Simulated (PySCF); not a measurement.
Gas-phase reaction: 2 ZrCl₃OH + Cl₂ + H₂ = 2 ZrCl₄.H₂O

Energies from PySCF (xtb for GFN2), thermal terms from the rigid-rotor harmonic-oscillator model, ideal gas at 1 bar. † marks an energy on the PBE0/def2-TZVP geometry and frequencies; other levels use their own. MP2 and CCSD(T) freeze the core. All species are closed-shell singlets. Zr: scalar-relativistic def2 core potential, no spin-orbit coupling. Adducts (ZrCl₄.H₂O) have no counterpoise correction, and HF, PBE, BLYP, B3LYP and PBE0 lack dispersion. ZrCl₃OH, ZrCl₄.H₂O: computed as isolated molecules; such fragments, hydroxides, amides, oligomers or adducts are transient or little studied in the gas. MP2 isn't extrapolated to the basis-set limit; its ΔH°(298 K) is -382.5 kJ in def2-SVP and -360.8 kJ in def2-TZVPP. CCSD(T) isn't extrapolated to the basis-set limit. The harmonic model lacks anharmonicity and excited electronic states, which grow with temperature; levels with a mode under 35 cm⁻¹ are left out. Soft modes under 120 cm⁻¹ make the harmonic entropy rough for ZrCl₃OH, ZrCl₄.H₂O.

ΔH° and ΔS° at 298 K: CCSD(T)/def2-SVP† -368 kJ, -235 J/K; GFN2-xTB -482 kJ, -227 J/K; MP2/def2-TZVPP† -361 kJ, -235 J/K; PBE/def2-TZVP† -286 kJ, -235 J/K.

Question: With the heat capacities included, give log10 K (1 bar) at 500, 800, 1000, 1400, 2500 K from CCSD(T)/def2-SVP†, GFN2-xTB, MP2/def2-TZVPP†, PBE/def2-TZVP†.

Answer: 
| T (K) | CCSD(T)/def2-SVP† | GFN2-xTB | MP2/def2-TZVPP† | PBE/def2-TZVP† |
|---|---|---|---|---|
| 500 | 26.1 | 38.6 | 25.4 | 17.6 |
| 800 | 11.8 | 19.7 | 11.3 | 6.5 |
| 1000 | 7.0 | 13.5 | 6.7 | 2.8 |
| 1400 | 1.7 | 6.5 | 1.4 | -1.4 |
| 2500 | -4.1 | -1.1 | -4.2 | -5.8 |
